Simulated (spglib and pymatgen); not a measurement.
```yaml
crystal:
  lattice:
    - [5.50087, 0.00000, 0.00000]
    - [0.00000, 5.68622, 0.00000]
    - [-5.35028, 0.00000, 7.95414]
  atoms:
    - { symbol: Na, position: [0.50000, 0.50000, 0.00000] }
    - { symbol: Na, position: [0.50000, 0.00000, 0.50000] }
    - { symbol: Na, position: [0.72724, 0.06052, 0.24187] }
    - { symbol: Na, position: [0.27276, 0.93948, 0.75813] }
    - { symbol: Na, position: [0.27276, 0.56052, 0.25813] }
    - { symbol: Na, position: [0.72724, 0.43948, 0.74187] }
    - { symbol: Ti, position: [0.00000, 0.50000, 0.50000] }
    - { symbol: Ti, position: [0.00000, 0.00000, 0.00000] }
    - { symbol: F, position: [0.75124, 0.78087, 0.42199] }
    - { symbol: F, position: [0.24876, 0.21913, 0.57801] }
    - { symbol: F, position: [0.24876, 0.28087, 0.07801] }
    - { symbol: F, position: [0.75124, 0.71913, 0.92199] }
    - { symbol: F, position: [0.89243, 0.43497, 0.26645] }
    - { symbol: F, position: [0.10757, 0.56503, 0.73355] }
    - { symbol: F, position: [0.10757, 0.93497, 0.23355] }
    - { symbol: F, position: [0.89243, 0.06503, 0.76645] }
    - { symbol: F, position: [0.64782, 0.32443, 0.44512] }
    - { symbol: F, position: [0.35218, 0.67557, 0.55488] }
    - { symbol: F, position: [0.35218, 0.82443, 0.05488] }
    - { symbol: F, position: [0.64782, 0.17557, 0.94512] }
```

Q: Compute the reciprocal basis b1, b2, b3 (a_i·b_j = 2π δ_ij).

A: rows in 1/Å:
```
1.1422  0.0000  0.7683
0.0000  1.1050  0.0000
0.0000  0.0000  0.7899
```

Zone volume 0.9970 Å⁻³.

Q: How many irreducible k-points remain of a Γ-centred 10×8×6 mesh, with time reversal?

A: 160 of 480.

Structure: Materials Project mp-1210257, relaxed with DFT. Analysis: spglib and pymatgen, 0.01 Å.
